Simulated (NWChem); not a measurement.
# tetraantimony (Sb$_{4}$); SMILES [Sb]12[Sb]3[Sb]1[Sb]32

All runs: NWChem. All runs use the structure optimised with PBE0/def2-SVP. No frequency run checked for a minimum. def2 effective core potentials on Sb; no spin-orbit coupling. Level PBE/def2-SVPD: energy and gradient; each run changes one setting, and changes count from the defaults (medium grid, exact Coulomb integrals, symmetry on).

Problem. Which setting moves the energy most, and by about how much (Coulomb fitting, Weigend set; coarse grid; Becke weights; symmetry off; defaults; tight SCF thresholds and tolerances)?

Solution. Coulomb fitting, Weigend set, by about 300 μHa.
```csv
setting,size of the energy change (μHa),largest change of a gradient component (μHa/bohr),"time, defaults = 1 (rough)"
defaults,< 10,< 30,about 1
Becke weights,< 10,< 30,about 1
symmetry off,< 10,other frame,about 1
coarse grid,< 10,< 30,about 1
"Coulomb fitting, Weigend set",300,< 30,0.4
tight SCF thresholds and tolerances,< 10,< 30,about 1
```
